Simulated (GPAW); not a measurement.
Input and output of a self-consistent single point for a (110) slab of Nb (cut from a parent of space group no. 229; 3 atoms in the cell) (GPAW).

Computed with PBE, GPAW PAW datasets PBE (gpaw-data 1.0.1) (plane waves; GPAW).

The change in words: vacuum of 8 angstrom (first run: 14 Å); pbc: True → (True, True, False); poissonsolver: default → dipolelayer xy. Reference geometry:
```yaml
crystal:
  lattice:
    - [2.87217, 0.00000, 0.00000]
    - [-3.82956, 2.70791, 0.00000]
    - [0.00000, 0.00000, 18.69019]
  atoms:
    - { symbol: Nb, position: [0.00000, 0.00000, 0.37453] }
    - { symbol: Nb, position: [0.00000, 0.50000, 0.50000] }
    - { symbol: Nb, position: [0.00000, 0.00000, 0.62547] }
```

Reference input (self-consistent single point, DFT PBE, plane waves, GPAW PAW datasets PBE (gpaw-data 1.0.1)): mode = pw; ecut = 550 eV; xc = PBE; kpts = 9 9 1; mesh shift (steps) = 0 0 0; occupations.name = fermi-dirac; occupations.width = 0.1 eV; nbands = -9; symmetry.symmorphic = false; symmetry.tolerance = 0.0005; maxiter = 150. This run's input differs from it in these lines:

```diff
@@ -1,3 +1,2 @@
 from ase import Atoms
-from ase.units import GPa
 from gpaw import GPAW
@@ -7,7 +6,7 @@
                     [-3.829564, 2.707911, 0.000000],
-                    [0.000000, 0.000000, 18.690194]],
-              scaled_positions=[[0.000000, 0.000000, 0.374528],
+                    [0.000000, 0.000000, 12.690192]],
+              scaled_positions=[[0.000000, 0.000000, 0.315204],
                                 [1.000000, 0.500000, 0.500000],
-                                [1.000000, 1.000000, 0.625472]],
-              pbc=True)
+                                [1.000000, 1.000000, 0.684796]],
+              pbc=(True, True, False))
 
@@ -19,2 +18,3 @@
             symmetry={'symmorphic': False, 'tolerance': 0.0005},
+            poissonsolver={'dipolelayer': 'xy'},
             maxiter=150,
@@ -29,4 +29,2 @@
 print(forces.round(5))
-stress = atoms.get_stress()
-print('Stress (GPa, Voigt):', (stress / GPa).round(4))
```

Output, abridged:

```
     iter     time        total  log10-change:
                         energy   eigst   dens
iter:   1 --:--:--   -31.435563
iter:   2 --:--:--   -30.610095   -0.91  -1.06
iter:   3 --:--:--   -30.100159   -1.33  -1.13
iter:   4 --:--:--   -29.097541   -0.64  -1.19
iter:   5 --:--:--   -29.089580   -1.22  -1.59
iter:   6 --:--:--   -29.018603   -1.92  -1.73
iter:   7 --:--:--   -29.005180   -2.15  -1.85
iter:   8 --:--:--   -28.971170   -2.27  -2.12
iter:   9 --:--:--   -28.960272   -2.82  -2.23
iter:  10 --:--:--   -28.960265c  -3.79  -2.77
iter:  11 --:--:--   -28.960002c  -4.67  -2.81
iter:  12 --:--:--   -28.959280c  -4.33  -2.87
iter:  13 --:--:--   -28.959225c  -5.13  -3.40
iter:  14 --:--:--   -28.959291c  -5.43  -3.52
iter:  15 --:--:--   -28.959303c  -5.85  -3.57
iter:  16 --:--:--   -28.959193c  -5.13  -3.58
iter:  17 --:--:--   -28.959200c  -6.59  -3.91
iter:  18 --:--:--   -28.959193c  -6.14  -3.95
iter:  19 --:--:--   -28.959184c  -6.56  -4.03c
iter:  20 --:--:--   -28.959208c  -6.26  -4.12c
iter:  21 --:--:--   -28.959194c  -6.75  -4.13c
iter:  22 --:--:--   -28.959186c  -6.45  -4.31c
iter:  23 --:--:--   -28.959190c  -7.24  -4.38c
iter:  24 --:--:--   -28.959197c  -6.95  -4.48c
iter:  25 --:--:--   -28.959197c  -8.47c -5.18c
Converged after 25 iterations.

Dipole moment: (0.000000, 0.000000, 0.000000) |e|*Ang

Energy contributions relative to reference atoms: (reference = -311718.443367)

Kinetic:        -18.711100
Potential:       +2.917254
External:        +0.000000
XC:             -13.002939
Entropy (-ST):   -0.139426
Local:           -0.092700
SIC:             +0.000000
--------------------------
Free energy:    -29.028910
Extrapolated:   -28.959197

Dipole-layer corrected work functions: 4.608151, 4.608151 eV

Showing only first 2 kpts
 Kpt  Band  Eigenvalues  Occupancy
  0    17      4.00536    1.98636
  0    18      4.28463    1.79838
  0    19      4.36017    1.61470
  0    20      4.68725    0.27460

  1    17      4.13496    1.95103
  1    18      4.24027    1.86577
  1    19      4.64875    0.37909
  1    20      4.82248    0.07907

Fermi level: 4.50346

No gap
No difference between direct/indirect transitions
Energy (eV): -28.959197

Forces in eV/Ang:
  0 Nb    0.00000    0.00000    0.42169
  1 Nb    0.00000    0.00000    0.00000
  2 Nb    0.00000    0.00000   -0.42169
```

The run converged in 25 iterations. Against the reference run the free energy goes down by 2.0 meV/atom and the largest force hardly changes (0.425 to 0.422 eV/Å). The full log also holds: “site-packages/gpaw/utilities/gpts.py:44: UserWarning: Initial realspace grid (16,27,70) inconsistent with symmetries.”. The full log also holds: “site-packages/gpaw/utilities/gpts.py:71: UserWarning: Using symmetrized grid: (27,27,70).”.

The starting cell has typed, rounded lattice constants, without a prior relaxation at this level. The slab is cut from that crystal, and its faces are unrelaxed. Its lattice was rescaled by up to half a per cent. Spin polarisation is off.

Cost on one core of a shared machine: roughly 3 min.
